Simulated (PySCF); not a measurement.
Gas-phase reaction: 2 I2 + SiF3 ⇌ SiI4 + 3 F

Energies from PySCF, thermal terms from the rigid-rotor harmonic-oscillator model, ideal gas at 1 bar. † marks an energy on the PBE0/def2-TZVP geometry and frequencies; other levels use their own. CCSD(T) freezes the core. Open shells (unrestricted): SiF3 (multiplicity 2), F (multiplicity 2, electronic degeneracy 6); the rest are closed-shell singlets. Spin-orbit splitting is ignored; it lowers the true energy and changes the entropy of F. I: scalar-relativistic def2 core potential, no spin-orbit coupling. CCSD(T) isn't extrapolated to the basis-set limit. The harmonic model lacks anharmonicity and excited electronic states, which grow with temperature; levels with a mode under 35 cm⁻¹ are left out. Soft modes under 120 cm⁻¹ make the harmonic entropy rough for SiI4.

ΔH° and ΔS° at 298 K: CCSD(T)/def2-SVP† 839 kJ, 93 J/K; M06-2X/def2-TZVP† 981 kJ, 93 J/K; PBE/def2-SVP 978 kJ, 92 J/K; PBE/def2-TZVP† 1012 kJ, 93 J/K; PBE0/def2-QZVP† 953 kJ, 93 J/K; PBE0/def2-SVP† 875 kJ, 93 J/K.

### Question
With the heat capacities included, give log10 K (1 bar) at 600, 1200, 1400, 2000, 2500 K from CCSD(T)/def2-SVP†, M06-2X/def2-TZVP†, PBE/def2-SVP, PBE/def2-TZVP†, PBE0/def2-QZVP†, PBE0/def2-SVP†.

### Answer
| T (K) | CCSD(T)/def2-SVP† | M06-2X/def2-TZVP† | PBE/def2-SVP | PBE/def2-TZVP† | PBE0/def2-QZVP† | PBE0/def2-SVP† |
|---|---|---|---|---|---|---|
| 600 | -67.9 | -80.2 | -80.0 | -83.0 | -77.8 | -71.1 |
| 1200 | -30.9 | -37.0 | -37.0 | -38.4 | -35.8 | -32.5 |
| 1400 | -25.5 | -30.8 | -30.8 | -32.0 | -29.8 | -26.9 |
| 2000 | -15.9 | -19.6 | -19.6 | -20.4 | -18.9 | -16.8 |
| 2500 | -11.3 | -14.3 | -14.4 | -15.0 | -13.7 | -12.1 |
